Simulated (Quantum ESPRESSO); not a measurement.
## NaFeO3: the choice of form of the Hubbard term

How much do the magnetic results of NaFeO3 hang on the form of the Hubbard term?

Calculated with Quantum ESPRESSO 7.5; PBE with U = 4.5 eV on Fe d (atomic projectors); plane waves with GBRV 1.5 PBE potentials, no spin-orbit coupling (settings of the first rung).

Most raw output is cut from this account.

## 1. The starting structure

The structure is cubic, space group Pm-3m (No. 221). Conventional cell: a = 3.830 Å, b = 3.830 Å, c = 3.830 Å, α = 90.00°, β = 90.00°, γ = 90.00°. Na has 12 O at 2.71 Å nearest. Nearest to Fe lie 6 O at 1.92 Å. Nearest to O lie 2 Fe at 1.92 Å and 4 Na at 2.71 Å. Farther neighbours and most contacts between anions are not listed.

The cell comes from Materials Project 2023-11-01, a database of computed structures, and need not be the stable phase.

## 2. Rung 1, start ferro +

pw.in reads:

```
&CONTROL
  calculation = 'scf'
  prefix = 'pwscf'
  outdir = './tmp'
  pseudo_dir = './pseudo'
  disk_io = 'nowf'
/
&SYSTEM
  ibrav = 0
  celldm(1) = 8
  nat = 5
  ntyp = 3
  ecutwfc = 40
  ecutrho = 280
  nbnd = 33
  occupations = 'smearing'
  smearing = 'fd'
  degauss = 0.00734986
  nspin = 2
  starting_magnetization(1) = 0
  starting_magnetization(2) = 0.25
  starting_magnetization(3) = 0
/
&ELECTRONS
  conv_thr = 1d-08
  electron_maxstep = 150
  mixing_beta = 0.3
/
ATOMIC_SPECIES
Na     22.9898 na_pbe_v1.5.uspp.F.UPF
Fe     55.8450 fe_pbe_v1.5.uspp.F.UPF
O      15.9990 o_pbe_v1.2.uspp.F.UPF
CELL_PARAMETERS alat
   0.9048200019478    0.0000000000000    0.0000000000000
   0.0000000000000    0.9048200019478    0.0000000000000
   0.0000000000000    0.0000000000000    0.9048200019478
ATOMIC_POSITIONS crystal
Na      0.0000000000    0.0000000000    0.0000000000
Fe      0.5000000000    0.5000000000    0.5000000000
O       0.5000000000    0.5000000000    0.0000000000
O       0.5000000000    0.0000000000    0.5000000000
O       0.0000000000    0.5000000000    0.5000000000
K_POINTS automatic
6 6 6 0 0 0
HUBBARD {atomic}
U Fe-3d 4.5000
```

Run with:

```console
$ OMP_NUM_THREADS=1 mpirun -n 2 pw.x -nk 2 -in pw.in > pw.out
```

It took 29 s on 2 MPI ranks of Arm Neoverse V1, shared host; peak memory 0.25 GiB; 58 s of CPU time.

Spin moment in the atom's sphere by atom:

```
atom  spin moment in the atom's sphere (μB)
 Na1                                   0.00
 Fe2                                   3.35
  O3                                   0.31
  O4                                   0.31
  O5                                   0.31
```

This step gave:

- magnetization: 4.693 μB
- final state: ferromagnetic

## 3. Rung 2, start ferro +

Edit pw.in of step 2 so:

```diff
@@ -44,3 +44,3 @@
 6 6 6 0 0 0
-HUBBARD {atomic}
+HUBBARD {norm-atomic}
 U Fe-3d 4.5000
```

The job ended after 30 s (2 MPI ranks; peak memory 0.3 GiB; 59 s of CPU time).

Spin moment in the atom's sphere by atom:

```
atom  spin moment in the atom's sphere (μB)
 Na1                                   0.00
 Fe2                                   3.35
  O3                                   0.31
  O4                                   0.31
  O5                                   0.31
```

Read from the output:

```yaml
magnetization: 4.691 μB
final_state: ferromagnetic
```

## 4. Rung 3, start ferro +

Edit pw.in of step 3 so:

```diff
@@ -44,3 +44,3 @@
 6 6 6 0 0 0
-HUBBARD {norm-atomic}
+HUBBARD {ortho-atomic}
 U Fe-3d 4.5000
```

It took 29 s on 2 MPI ranks; peak memory 0.3 GiB; 58 s of CPU time.

Numbers from this step:

```
magnetization  : 4.795 μB
final state    : ferromagnetic
largest moment : 3.420 μB
```

## 5. Rung 4, start ferro +

Edit pw.in of step 4 so:

```diff
@@ -44,3 +44,4 @@
 6 6 6 0 0 0
-HUBBARD {ortho-atomic}
-U Fe-3d 4.5000
+HUBBARD {atomic}
+U Fe-3d 5.4000
+J0 Fe-3d 0.9000
```

It took 35 s on 2 MPI ranks; peak memory 0.23 GiB.

Numbers from this step:

- magnetization: 4.752 μB
- final state: ferromagnetic
- largest moment: 3.567 μB

## 6. Rung 5, start ferro +

Edit pw.in of step 5 so:

```diff
@@ -46,2 +46,2 @@
 U Fe-3d 5.4000
-J0 Fe-3d 0.9000
+J Fe-3d 0.9000
```

It took 31 s on 2 MPI ranks; peak memory 0.3 GiB.

This step gave:

| Quantity | Value |
| --- | --- |
| magnetization | 4.676 μB |
| final state | ferromagnetic |
| largest moment | 3.332 μB |

## 7. A faulty input

As a test, an input with a fault in it is run.

Edit pw.in of step 6 so:

```diff
@@ -9,5 +9,6 @@
   ibrav = 0
-  celldm(1) = 8
   nat = 5
   ntyp = 3
+  lda_plus_u = .true.
+  Hubbard_U(1) = 4.0
   ecutwfc = 40
@@ -25,3 +26,3 @@
   conv_thr = 1d-08
-  electron_maxstep = 150
+  electron_maxstep = 60
   mixing_beta = 0.3
@@ -32,6 +33,6 @@
 O      15.9990 o_pbe_v1.2.uspp.F.UPF
-CELL_PARAMETERS alat
-   0.9048200019478    0.0000000000000    0.0000000000000
-   0.0000000000000    0.9048200019478    0.0000000000000
-   0.0000000000000    0.0000000000000    0.9048200019478
+CELL_PARAMETERS angstrom
+   3.8304810000    0.0000000000    0.0000000000
+   0.0000000000    3.8304810000    0.0000000000
+   0.0000000000    0.0000000000    3.8304810000
 ATOMIC_POSITIONS crystal
@@ -44,4 +45 @@
 6 6 6 0 0 0
-HUBBARD {atomic}
-U Fe-3d 5.4000
-J Fe-3d 0.9000
```

It took 0.73 s on 2 MPI ranks; peak memory 0.05 GiB.

The run ended with an error.

The program's message: “system_checkin (1): DFT+Hubbard input syntax has changed since v7.1”

The fault put into the input: the old Hubbard keywords.

## 8. The rungs together

Ladder, by row:

```
rung                                      U  state from the first start  moment, first (μB)  CPU time (s)
   1              Fe d U 4.5 Dudarev atomic               ferromagnetic               3.348         57.83
   2         Fe d U 4.5 Dudarev norm-atomic               ferromagnetic               3.347         58.89
   3        Fe d U 4.5 Dudarev ortho-atomic               ferromagnetic                3.42         58.25
   4        Fe d U 5.4 J 0.9 with J0 atomic               ferromagnetic               3.567         70.16
   5  Fe d U 5.4 J 0.9 Liechtenstein atomic               ferromagnetic               3.332         62.39
```

## 9. Results

| Item | Value |
| --- | --- |
| range of the largest moment, first start | 3.33 to 3.57 μB |
| range of CPU time | 58 s to 70 s |

**Reading.** At one U the projectors alone (rungs 1, 2 and 3) move the moment of the first start from 3.347 to 3.420 μB. The last rungs raise U by J and add J in two forms, which give 3.57 and 3.33 μB. Energies are free energies at an electronic temperature of 1160 K, which lowers moments and differences where the moments are itinerant. The smearing term is large for its width, so states at the Fermi level are partly filled: at this level the cell is a metal or has a gap of a few widths at most.

[Logs and program files are shortened in this print: banners, set-up blocks, solver, clock and traceback lines can be left out without a mark of their own.]

[Logs are printed without paths, hosts, clocks, repeated set-up lines and the standing remarks that a program may print on its own settings, such as how far it seeks lower states.]

[Hosts, paths, dates, database ids (printed as entryN), source tags and the programs' standing remarks are cut or masked in the printed files.]

[Where a cell is said to come from a database of computed structures, the database is the Materials Project.]
